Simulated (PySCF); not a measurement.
Gas-phase reaction: 4 MgH + C3H8 ⇌ 4 MgH2 + C3H4 (cyclic)

Computed with PySCF (xtb for GFN2) and rigid-rotor harmonic-oscillator thermochemistry at 1 bar. † marks an energy on the PBE0/def2-TZVP geometry and frequencies; other levels use their own. 6-31G* has spherical d functions here. Open shells (unrestricted): MgH (multiplicity 2); the rest are closed-shell singlets. GFN2 has no spin-polarisation term. MgH2: computed as isolated molecules; such fragments, hydroxides, amides, oligomers or adducts are transient or little studied in the gas. The harmonic model lacks anharmonicity and excited electronic states, which grow with temperature; levels with a mode under 35 cm⁻¹ are left out. Internal rotation in C3H8 is treated as a harmonic vibration of one conformer, which makes the entropy rough.

ΔH° and ΔS° at 298 K: BLYP/def2-TZVP† 75 kJ, -21 J/K; GFN2-xTB -372 kJ, -6 J/K; HF/6-31G* 256 kJ, -22 J/K; HF/def2-TZVP† 236 kJ, -21 J/K; PBE/def2-SVP 106 kJ, -24 J/K; PBE0/def2-SVP† 128 kJ, -21 J/K.

**Question.** With the heat capacities included, give log10 K (1 bar) at 500, 1400, 1600, 1800, 2000 K from BLYP/def2-TZVP†, GFN2-xTB, HF/6-31G*, HF/def2-TZVP†, PBE/def2-SVP, PBE0/def2-SVP†.

**Answer.** 
```json
[
 {"T (K)": "500", "BLYP/def2-TZVP†": "-8.7", "GFN2-xTB": "38.7", "HF/6-31G*": "-27.7", "HF/def2-TZVP†": "-25.6", "PBE/def2-SVP": "-12.1", "PBE0/def2-SVP†": "-14.3"},
 {"T (K)": "1400", "BLYP/def2-TZVP†": "-2.7", "GFN2-xTB": "14.9", "HF/6-31G*": "-9.5", "HF/def2-TZVP†": "-8.8", "PBE/def2-SVP": "-4.1", "PBE0/def2-SVP†": "-4.7"},
 {"T (K)": "1600", "BLYP/def2-TZVP†": "-2.2", "GFN2-xTB": "13.3", "HF/6-31G*": "-8.2", "HF/def2-TZVP†": "-7.5", "PBE/def2-SVP": "-3.5", "PBE0/def2-SVP†": "-4.0"},
 {"T (K)": "1800", "BLYP/def2-TZVP†": "-1.9", "GFN2-xTB": "12.1", "HF/6-31G*": "-7.1", "HF/def2-TZVP†": "-6.5", "PBE/def2-SVP": "-3.0", "PBE0/def2-SVP†": "-3.4"},
 {"T (K)": "2000", "BLYP/def2-TZVP†": "-1.5", "GFN2-xTB": "11.2", "HF/6-31G*": "-6.2", "HF/def2-TZVP†": "-5.8", "PBE/def2-SVP": "-2.6", "PBE0/def2-SVP†": "-2.9"}
]
```
